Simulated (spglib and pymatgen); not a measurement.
**MgCdTe2: a form to analyse**

```
CELL_PARAMETERS angstrom
      2.30560     1.33114     7.50661
     -2.30560     1.33114     7.50661
      0.00000    -2.66227     7.50661
ATOMIC_POSITIONS crystal
  Mg 0.49918 0.49918 0.49918
  Cd 0.00051 0.00051 0.00051
  Te 0.12662 0.12662 0.12662
  Te 0.62371 0.62371 0.62371
```

Q: Give the reciprocal lattice vectors (with 2π) and the volume of the Brillouin zone.

A: rows in 1/Å:
```
 1.3626   0.7867   0.2790
-1.3626   0.7867   0.2790
 0.0000  -1.5734   0.2790
```

Zone volume 1.794 Å⁻³.

Q: How many irreducible k-points remain of a Γ-centred 8×8×8 mesh, with time reversal?

A: 65 of 512.

Q: Which high-symmetry points and path would a band plot use?

A: This is not unique; one that fits is the path of Hinuma et al. (seekpath, lattice type hR1): Γ–T, T–H_2, H_0–L, L–Γ, Γ–S_0, S_2–F, F–Γ.

```tsv
point	k1	k2	k3
Γ	0.0000	0.0000	0.0000
T	0.5000	0.5000	0.5000
H_2	0.8124	0.1876	0.5000
H_0	0.5000	-0.1876	0.1876
L	0.5000	0.0000	0.0000
S_0	0.3438	-0.3438	0.0000
S_2	0.6562	0.0000	0.3438
F	0.5000	0.0000	0.5000
```

Structure: Materials Project mp-1222019, relaxed with DFT. Worked out with spglib and pymatgen to 0.01 Å.
